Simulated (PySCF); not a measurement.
CH4GeO2, SMILES [CH]([GeH2][OH])=O.

Geometry optimised at B3LYP-D3(BJ)/def2-SVP. This is a generated structure with no PubChem entry under its InChIKey; it may be hypothetical. The values are those of a single conformer.

Computed with r2SCAN/def2-TZVP (PySCF).

Gas-phase values at a fixed geometry.

The total energy is -2267.92540 hartree, the highest occupied level comes out as -5.94 eV and the lowest empty level is -2.66 eV. The orbital gap comes out as 3.27 eV, the dipole moment is 1.74 D and the quadrupole, principal values (traceless, Buckingham form, about the centre of nuclear charge) is -12.40, 3.65, 8.75 D·Å. The mean static polarisability comes out as 49.4 bohr³ (7.32 Å³). The polarisability, principal values comes out as 40.7, 49.3, 58.1 bohr³.
